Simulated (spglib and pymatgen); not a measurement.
An unreduced description of a crystal follows.

```cif
data_Ag2Yb
_chemical_formula_sum 'Ag2 Yb1'
_space_group_name_H-M_alt 'P 1'
_space_group_IT_number 1
_cell_length_a 10.11095
_cell_length_b 5.38818
_cell_length_c 5.38818
_cell_angle_alpha 40.480
_cell_angle_beta 159.760
_cell_angle_gamma 133.089
loop_
_space_group_symop_operation_xyz
  'x, y, z'
loop_
_atom_site_label
_atom_site_type_symbol
_atom_site_fract_x
_atom_site_fract_y
_atom_site_fract_z
_atom_site_occupancy
Ag1 Ag 0.68883 0.03447 0.76382 1
Ag2 Ag 0.03233 0.69097 0.10732 1
Yb1 Yb 0.36058 0.36272 0.43557 1
```

Problem. Determine the space group and list the independent atoms.

Solution. Tetragonal, point group 4/mmm, Pearson symbol tI6; the primitive cell holds 3 atoms. Sites, in one of the equivalent choices of origin:

Space group I4/mmm (No. 139); a = b = 3.728 Å, c = 9.399 Å, α = β = γ = 90.00°

```json
[
 {"atom": "Yb", "site": "2a", "symmetry": "4/mmm", "x": "0.0000", "y": "0.0000", "z": "0.0000"},
 {"atom": "Ag", "site": "4e", "symmetry": "4mm", "x": "0.0000", "y": "0.0000", "z": "0.3283"}
]
```

Coordinates from mp-1008617 of the Materials Project (computed, not measured). By spglib and pymatgen, symprec 0.01 Å.
